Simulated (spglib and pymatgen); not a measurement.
# Ru3W: a form to analyse

An unreduced description of a crystal follows.

```
CELL_PARAMETERS angstrom
     -8.07499     4.32506     2.42894
      3.44111    -0.55364    -6.06199
      3.02395    -4.54742    -0.33738
ATOMIC_POSITIONS crystal
  Ru 0.86929 0.40179 0.15571
  Ru 0.20298 0.90179 0.15677
  Ru 0.70192 0.90179 0.65571
  Ru 0.70192 0.90179 0.15465
  Ru 0.86929 0.40179 0.65677
  Ru 0.36824 0.40179 0.65465
  W  0.36894 0.40179 0.15571
  W  0.20227 0.90179 0.65571
```

### Question
Determine the space group and list the independent atoms.

### Answer
Hexagonal, point group 6/mmm, Pearson symbol hP8; the primitive cell holds 8 atoms. Sites, in one of the equivalent choices of origin:

Space group P6₃/mmc (No. 194); a = 5.471 Å, b = 5.471 Å, c = 4.354 Å, α = 90.00°, β = 90.00°, γ = 120.00°

```json
[
 {"atom": "Ru", "site": "6h", "symmetry": "mm2", "x": "0.1663", "y": "0.3326", "z": "0.2500"},
 {"atom": "W", "site": "2d", "symmetry": "-6m2", "x": "0.6667", "y": "0.3333", "z": "0.2500"}
]
```

Coordinates from mp-862655 of the Materials Project (computed, not measured). By spglib and pymatgen, symprec 0.01 Å.
